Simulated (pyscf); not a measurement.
PySCF, gas phase, ωB97X-D3(BJ)/def2-SVP geometries. MP2 and CC: frozen core, UHF for open shells. ΔMP2 is the change of the MP2 total energy from the triple- to the quadruple-zeta basis.

Problem. Estimate by transition-state theory (the high-pressure limit) the rate constant of `[F][Al]` [singlet] + `[ClH]` → `[F][AlH][Cl]` (singlet surface; Cl–H broken, Al–Cl, Al–H formed) at 298 K, with CCSD(T)/def2-TZVPP + ΔMP2(QZVPP) energies (ideal gas, 1 atm, RRHO with modes under 100 cm⁻¹ raised to 100, one conformer, R ln 2 for rigid chiral ones; no tunnelling).

Solution. The electronic barrier is 23.4 kcal/mol and the thermal terms add +6.2, so ΔG‡ = 29.6 kcal/mol. With k_BT/h = 6.21e+12 s⁻¹ and RT = 0.592 kcal/mol, and a volume of 4.06e-20 cm³ per molecule at 1 atm, k = 5.5e-29 cm³ molecule⁻¹ s⁻¹. The product is born with the 73 kcal/mol of the reverse barrier and needs collisions to keep. Wigner's tunnelling factor for 1258i cm⁻¹ would be 2.54, likely too low at so high a frequency. A shift of 1 kcal/mol in the barrier changes k by a factor 5.4. One saddle was located; it need not be the lowest between these sides. The CCSD(T) − MP2 part came from the unnamed code, without density fitting, on the same reference.
